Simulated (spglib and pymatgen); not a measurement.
Cu$_{3}$Ge(PO$_{5}$)$_{2}$ structure problem

An unreduced description of a crystal follows.

```
CELL_PARAMETERS angstrom
     -7.01263     0.00000     9.37802
     -7.01263    -8.39986     9.37802
      4.69281     0.00000     0.00000
ATOMIC_POSITIONS crystal
  Cu 0.71071 0.24500 0.76388
  Cu 0.60981 0.68040 0.15158
  Cu 0.87971 0.74500 0.53928
  Cu 0.10981 0.18040 0.15158
  Cu 0.50891 0.11580 0.53928
  Cu 0.33991 0.61580 0.76388
  Ge 0.03711 0.43040 0.01298
  Ge 0.18251 0.93040 0.29018
  O  0.56881 0.58230 0.68988
  O  0.87411 0.43040 0.55948
  O  0.34701 0.08230 0.61328
  O  0.85821 0.60590 0.21078
  O  0.65081 0.77850 0.61328
  O  0.60971 0.43040 0.11198
  O  0.78761 0.93040 0.88088
  O  0.48041 0.27920 0.84958
  O  0.60991 0.93040 0.19118
  O  0.87261 0.27850 0.68988
  O  0.05451 0.93040 0.37148
  O  0.16511 0.43040 0.93168
  O  0.34551 0.93040 0.74368
  O  0.17801 0.58160 0.84958
  O  0.01041 0.10590 0.09238
  O  0.43201 0.43040 0.42228
  O  0.36141 0.75490 0.09238
  O  0.04161 0.77920 0.45358
  O  0.20921 0.25490 0.21078
  O  0.73921 0.08160 0.45358
  P  0.31621 0.43040 0.01208
  P  0.90341 0.93040 0.29108
  P  0.49191 0.93040 0.78398
  P  0.72771 0.43040 0.51918
```

Reduce this cell to its standard setting and name the space group.

Monoclinic, point group 2/m, Pearson symbol mP32; the primitive cell holds 32 atoms. Sites, in one of the equivalent choices of origin:

Space group P2₁/m (No. 11); a = 4.693 Å, b = 8.400 Å, c = 9.661 Å, α = γ = 90.00°, β = 103.89°

| atom | site | symmetry | x | y | z |
|---|---|---|---|---|---|
| Cu | 2b | -1 | 0.5000 | 0.0000 | 0.0000 |
| Cu | 4f | 1 | 0.5532 | 0.0646 | 0.3345 |
| Ge | 2e | m | 0.1841 | 0.7500 | 0.1773 |
| P | 2e | m | 0.0003 | 0.2500 | 0.1321 |
| P | 2e | m | 0.0959 | 0.2500 | 0.5436 |
| O | 2e | m | 0.0252 | 0.2500 | 0.6947 |
| O | 2e | m | 0.1064 | 0.2500 | 0.9857 |
| O | 4f | 1 | 0.3853 | 0.5745 | 0.1739 |
| O | 4f | 1 | 0.8226 | 0.0981 | 0.1391 |
| O | 2e | m | 0.2895 | 0.2500 | 0.2501 |
| O | 2e | m | 0.8015 | 0.2500 | 0.4278 |
| O | 4f | 1 | 0.2714 | 0.0988 | 0.5306 |

The structure is the DFT-relaxed one (GGA, GGA+U or r2SCAN) of Materials Project entry mp-1202152. Analysis: spglib and pymatgen, 0.01 Å.
